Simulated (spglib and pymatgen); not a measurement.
# La$_{5}$AgPb$_{3}$ structure problem

Given:

```xyz
18
Lattice="9.8493 0.0000 0.0000 -4.9246 8.5297 0.0000 0.0000 0.0000 6.9803" Properties=species:S:1:pos:R:3 pbc="T T T"
La     7.1568     0.0000     1.7451
La     2.6925     0.0000     5.2353
La     3.5784     6.1979     5.2353
La     1.3462     2.3318     1.7451
La    -3.5784     6.1979     1.7451
La    -1.3462     2.3318     5.2353
La     0.0000     5.6865     3.4902
La     4.9246     2.8432     3.4902
La     4.9246     2.8432     0.0000
La     0.0000     5.6865     0.0000
Ag     0.0000     0.0000     3.4902
Ag     0.0000     0.0000     0.0000
Pb     3.7146     0.0000     1.7451
Pb     6.1347     0.0000     5.2353
Pb     1.8573     3.2169     5.2353
Pb     3.0674     5.3128     1.7451
Pb    -1.8573     3.2169     1.7451
Pb    -3.0674     5.3128     5.2353
```

Problem. What is the symmetry of this crystal? Give space group, standard cell and sites.

Solution. Hexagonal, point group 6/mmm, Pearson symbol hP18; the primitive cell holds 18 atoms. Sites, in one of the equivalent choices of origin:

Space group P6₃/mcm (No. 193); a = 9.849 Å, b = 9.849 Å, c = 6.980 Å, α = 90.00°, β = 90.00°, γ = 120.00°

| atom | site | symmetry | x | y | z |
|---|---|---|---|---|---|
| La | 6g | m2m | 0.2734 | 0.2734 | 0.2500 |
| La | 4d | 3.2 | 0.3333 | 0.6667 | 0.0000 |
| Ag | 2b | -3.m | 0.0000 | 0.0000 | 0.0000 |
| Pb | 6g | m2m | 0.6229 | 0.6229 | 0.2500 |

The structure is the DFT-relaxed one (GGA, GGA+U or r2SCAN) of Materials Project entry mp-1106117. Worked out with spglib and pymatgen to 0.01 Å.
